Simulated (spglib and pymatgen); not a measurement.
Sr₆Ge₅N₂ in Pmmn

Space group Pmmn, origin choice 1 (No. 59); a = 4.030 Å, b = 17.998 Å, c = 9.111 Å, α = β = γ = 90.00°

| atom | site | symmetry | x | y | z |
|---|---|---|---|---|---|
| Sr | 4e | m.. | 0.0000 | 0.3603 | 0.5367 |
| Sr | 4e | m.. | 0.0000 | 0.1842 | 0.1139 |
| Sr | 2a | mm2 | 0.0000 | 0.0000 | 0.7596 |
| Sr | 2b | mm2 | 0.5000 | 0.0000 | 0.1624 |
| Ge | 2a | mm2 | 0.0000 | 0.0000 | 0.4204 |
| Ge | 4e | m.. | 0.0000 | 0.3696 | 0.1454 |
| Ge | 4e | m.. | 0.0000 | 0.1943 | 0.7377 |
| N | 4e | m.. | 0.0000 | 0.0833 | 0.2934 |

In the conventional cell, repeated periodically, the Sr atom at (0.0000, 0.0000, 0.7596) of the first cell is removed; no atom relaxes.

### Question
Give the symmetry of the changed crystal and its independent sites.

### Answer
Orthorhombic, point group mm2 (order 4, from 8), Pearson symbol oP25. Geometry alone; nothing is said of energy. Sites in one of the equivalent settings:

Space group Pmm2 (No. 25); a = 4.0302 Å, b = 17.9981 Å, c = 9.1111 Å, α = β = γ = 90.00°

| atom | site | symmetry | x | y | z |
|---|---|---|---|---|---|
| Sr | 2g | m.. | 0.0000 | 0.3603 | 0.5367 |
| Sr | 2h | m.. | 0.5000 | 0.1397 | 0.4633 |
| Sr | 2h | m.. | 0.5000 | 0.3158 | 0.8861 |
| Sr | 2g | m.. | 0.0000 | 0.1842 | 0.1139 |
| Sr | 1d | mm2 | 0.5000 | 0.5000 | 0.2404 |
| Sr | 1c | mm2 | 0.5000 | 0.0000 | 0.1624 |
| Sr | 1b | mm2 | 0.0000 | 0.5000 | 0.8376 |
| Ge | 1d | mm2 | 0.5000 | 0.5000 | 0.5796 |
| Ge | 1a | mm2 | 0.0000 | 0.0000 | 0.4204 |
| Ge | 2g | m.. | 0.0000 | 0.3696 | 0.1454 |
| Ge | 2h | m.. | 0.5000 | 0.1304 | 0.8546 |
| Ge | 2h | m.. | 0.5000 | 0.3057 | 0.2623 |
| Ge | 2g | m.. | 0.0000 | 0.1943 | 0.7377 |
| N | 2h | m.. | 0.5000 | 0.4167 | 0.7066 |
| N | 2g | m.. | 0.0000 | 0.0833 | 0.2934 |

Coordinates from mp-601326 of the Materials Project (computed, not measured). (spglib and pymatgen; tolerance 0.01 Å.)
